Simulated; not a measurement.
Input and output of a self-consistent single point for VI3 (Pm-3m, 4 atoms in the cell) (unnamed code).

Method: PBE (plane waves, PAW; the unnamed code).

```
CELL_PARAMETERS angstrom
      5.23283     0.00000     0.00000
      0.00000     5.23283     0.00000
      0.00000     0.00000     5.23283
ATOMIC_POSITIONS crystal
  V  0.00000 0.00000 0.00000
  I  0.50000 0.00000 0.00000
  I  0.00000 0.00000 0.50000
  I  0.00000 0.50000 0.00000
```
Moments meant for the start (each program seeds them in its own way; μB, in the order of the atoms V I I I): 2.0 0.0 0.0 0.0.

Reference input (self-consistent single point, DFT, PBE, plane waves, default PAW files): kpoints.mp_grid.grid = 4 4 4; hamiltonian.xc = pbe; hamiltonian.pseudopotentials = {kind: paw} (the program's default PAW files); magnetization.spin_polarized = true; scf.occupations.method = gaussian; scf.occupations.width = 0.1 eV. This run's input differs from it in these lines:

```diff
@@ -23,3 +23,3 @@
     method: gaussian
-    width: 0.1 eV
+    width: 0.025 eV
 output:
```

Output, abridged:

```
SCF iter   1: F=—  HF=-25450.682871 eV  |F-HF|=—  |Δ(HF+E_count)|=         —  Δρ=4.63e-2 (↑4.63e-2 ↓1.32e-2)  dr2=8.47e0  dr2_m=4.78e-1  M=2.375 μB ∫|m|=2.793 μB  β_m=0.30  ethr=3.10e-3  ⟨swp⟩=8.9  Hψ=3539  notcnv=0
Mixer restart at iter 1: flushing history
all-band conjugate gradients solve this SCF's bands
preconditioner: auto → none
   [... lines left out ...]
SCF iter  10: F=—  HF=-25451.281676 eV  |F-HF|=—  |Δ(HF+E_count)|=   6.86e-9  Δρ=1.94e-6 (↑1.94e-6 ↓1.51e-6)  dr2=2.19e-8  dr2_m=6.43e-10  M=2.000 μB ∫|m|=2.192 μB  β_m=0.88  ethr=3.40e-10  ⟨swp⟩=2.0  Hψ=1092  notcnv=0  defer=53
SCF iter  11: F=-25451.281676 eV  HF=-25451.281676 eV  |F-HF|=2.20e-9  |Δ(HF+E_count)|=   2.25e-9  Δρ=6.11e-7 (↑6.11e-7 ↓4.44e-7)  dr2=2.34e-9  dr2_m=2.31e-11  M=2.000 μB ∫|m|=2.192 μB  ethr=3.43e-11  ⟨swp⟩=10.7  Hψ=3308  notcnv=0
SCF 1 converged in 11 iterations: F = -25451.281676 eV  dr2 = 2.34e-9
Magnetization: 2.0000 μB (33.0000 up, 31.0000 down)
Absolute magnetization: 2.1926 μB (∫|ρ↑−ρ↓|, with the PAW one-centre terms)
Spin contamination: 0.0937 ħ² per cell (⟨S²⟩ above its minimum at these occupations)
Per-site moments (μB) at R_I (Å): [(1.8082443757890734, 1.07927139375), (-0.02418949316386372, 1.07927139375), (-0.02418949316386447, 1.07927139375), (-0.024189493163863766, 1.07927139375)]
Free energy (F): -25451.281676 eV
Internal energy: -25451.280557 eV  (E = F + TS)
E sigma→0 (E₀):  -25451.281116 eV
Entropy (-TS):   -0.001119 eV (-0.280 meV/atom)
Fermi energy:    6.440979 eV
--- Forces (eV/Å), atoms counted from 1 ---
  atom   1  V     -0.00000000     0.00000000     0.00000000
   [... zero for the other atoms too ...]
--- Stress (GPa, compression-positive) ---
        7.262651       0.000000       0.000000
        0.000000       7.262651       0.000000
        0.000000       0.000000       7.262651
  P = ⅓ Tr σ = 7.2627 GPa (72.627 kbar)
  The stress holds the Pulay correction. Without it, at fixed plane waves, as pw.x and ABINIT print it: P = 7.2408 GPa
```

The run converged in 11 iterations. Against the reference run the free energy goes up by 2.9 meV/atom, the pressure moves little (7.28 to 7.26 GPa) and the size of the net moment moves little (0.51 to 0.50 μB/atom).

The starting cell was generated: these elements placed on a structure prototype, without a prior relaxation; it need not be a known phase or ordering of this composition. Its lattice was rescaled by a random factor within 2.5 % of one. With one magnetic atom in the cell only a parallel order is possible. With a pressure of about 7 GPa the cell is away from its equilibrium volume at this level. The unnamed code's pressure includes its estimate of the finite-basis (Pulay) stress.

Keys are those of the unnamed code.
